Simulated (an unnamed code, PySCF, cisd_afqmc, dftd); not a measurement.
System: AlH2, charge 0, doublet. AlH2 (SMILES [AlH2], doublet).
B3LYP-D3(BJ)/def2-TZVP minimum from the unnamed code:
```xyz
3

Al     0.0874     0.0163     0.0646
H     -0.3521    -1.4588    -0.3706
H     -0.7845     1.2463    -0.4697
```
Charge 0, spin multiplicity 2.

Wanted: enthalpy of formation at 298 K (by atomisation, with ideal-gas terms from PySCF's Hessian at B3LYP-D3(BJ)/def2-TZVP and the atoms' measured values of the G2/97 table; no spin-orbit terms), in kcal/mol. UHF or UKS for unpaired electrons; spin-orbit terms are left out. Correlated methods leave the cores frozen. Rows without X2C or -DK are non-relativistic. AFQMC/CISD: phaseless, guided by CISD from CCSD amplitudes; bars are statistical, one sigma. Outlying blocks are dropped, and bars are widened where a walk drifts. Over all cases where full CI ran beside it in this data, AFQMC minus full CI had a median of +0.1 mEh and passed +0.4 mEh in a tenth of the cases. CBS(X,Y): correlation extrapolated as X^-3, Hartree-Fock from the larger set (Q,5: extrapolated as (X+1)exp(-9√X)). A bracket is a step between two methods taken in the basis named. The functionals are non-relativistic, so their misses hold any scalar relativity. Double hybrids freeze cores in their MP2 part. '+ core + X2C': CCSD(T) terms for core correlation (cc-pwCVTZ, 1s frozen past Ne) and scalar relativity (cc-pVTZ-DK). Full CI freezes restricted core orbitals, also for open shells; the composite that ends in it estimates full CI at the basis-set limit. Where a partner has so few electrons that a lower coupled-cluster level is exact, that level stands in. The spin of H2Al ([AlH2], doublet) was assumed, and the state is the lowest solution found for it.

```
level                                                                                                                       program  enthalpy of formation at 298 K (kcal/mol)  error against the last row
-------------------------------------------------------------------------------------------------------------------  --------------  -----------------------------------------  --------------------------
HF/cc-pV(5+d)Z                                                                                                              unnamed                                       86.8                        23.6
B3LYP-D3(BJ)/def2-TZVPD                                                                                             unnamed + dftd3                                       60.8                        -2.4
B3LYP-D4/def2-TZVPD                                                                                                 unnamed + dftd4                                       60.9                        -2.3
PBE0/def2-TZVPD                                                                                                             unnamed                                       65.2                         2.0
CAM-B3LYP/def2-TZVPD                                                                                                        unnamed                                       60.9                        -2.3
B2PLYP/def2-TZVPD                                                                                                           unnamed                                       64.3                         1.1
CCSD/cc-pV(5+d)Z                                                                                                            unnamed                                       62.6                        -0.6
CCSDT(Q)/cc-pV(D+d)Z                                                                                                        unnamed                                       71.2                         8.0
CCSDT(Q)/cc-pV(T+d)Z                                                                                                        unnamed                                       64.7                         1.5
CCSDTQ/cc-pV(D+d)Z                                                                                                          unnamed                                       71.1                         7.9
AFQMC/CISD/cc-pV(D+d)Z                                                                                                   cisd_afqmc                                 71.2 ± 0.1                         8.0
CCSD(T)/CBS(cc-pV(Q+d)Z,cc-pV(5+d)Z) + [FCI - CCSD(T)]/cc-pV(D+d)Z + core + X2C                                             unnamed                                       63.2                         0.0
CCSD(T)/CBS(cc-pV(Q+d)Z,cc-pV(5+d)Z) + [CCSDT(Q) - CCSD(T)]/cc-pV(5+d)Z + [FCI - CCSDT(Q)]/cc-pV(T+d)Z + core + X2C         unnamed                                       63.2                         0.0
```
